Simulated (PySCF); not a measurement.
Gas-phase reaction: 3 S2O → S6 + 3 O

Method: PySCF energies plus ideal-gas RRHO corrections (1 bar). † marks an energy on the PBE0/def2-TZVP geometry and frequencies; other levels use their own. MP2 freezes the core. 6-31G* has spherical d functions here. Open shells (unrestricted): O (multiplicity 3); the rest are closed-shell singlets. Spin-orbit splitting is ignored; it lowers the true energy and changes the entropy of O. B3LYP is the form with VWN-RPA correlation. MP2 isn't extrapolated to the basis-set limit.

```
level               ΔH°(298 K), kJ
------------------  --------------
B3LYP/6-31G*                   875
M06-2X/def2-TZVP†       (withheld)
MP2/def2-SVP†                  888
MP2/def2-TZVPP†               1068
PBE0/def2-SVP†          (withheld)
ωB97M-V/def2-TZVP†             941
ωB97X-V/def2-TZVP†      (withheld)
```

Q: What belongs in the gaps?

A: 
- M06-2X/def2-TZVP†, ΔH°(298 K), kJ: 914
- PBE0/def2-SVP†, ΔH°(298 K), kJ: 802
- ωB97X-V/def2-TZVP†, ΔH°(298 K), kJ: 924
